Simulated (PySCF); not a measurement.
Gas-phase reaction: 2 GaNH2 + H2 → Ga2H6 + N2

Computed with PySCF and rigid-rotor harmonic-oscillator thermochemistry at 1 bar. † marks an energy on the PBE0/def2-TZVP geometry and frequencies; other levels use their own. 6-31G* has spherical d functions here. All species are closed-shell singlets. Ga: all electrons, no relativistic terms. GaNH2, Ga2H6: computed as isolated molecules; such fragments, hydroxides, amides, oligomers or adducts are transient or little studied in the gas. The harmonic model lacks anharmonicity and excited electronic states, which grow with temperature; levels with a mode under 35 cm⁻¹ are left out.

ΔH° and ΔS° at 298 K: HF/6-31G* -87 kJ, -142 J/K; r2SCAN/def2-TZVP† -36 kJ, -145 J/K; LDA/def2-TZVP† -14 kJ, -145 J/K; ωB97M-V/def2-TZVP† -21 kJ, -145 J/K; ωB97X-V/def2-TZVP† -50 kJ, -145 J/K.

Q: With the heat capacities included, give log10 K (1 bar) at 500, 1000, 1200, 1800, 2500 K from HF/6-31G*, r2SCAN/def2-TZVP†, LDA/def2-TZVP†, ωB97M-V/def2-TZVP†, ωB97X-V/def2-TZVP†.

A: 
```csv
T (K),HF/6-31G*,r2SCAN/def2-TZVP†,LDA/def2-TZVP†,ωB97M-V/def2-TZVP†,ωB97X-V/def2-TZVP†
500,1.6,-3.8,-6.2,-5.4,-2.4
1000,-2.9,-5.7,-6.9,-6.5,-5.0
1200,-3.5,-5.9,-6.9,-6.6,-5.3
1800,-4.5,-6.2,-6.8,-6.6,-5.8
2500,-4.9,-6.2,-6.6,-6.5,-5.9
```
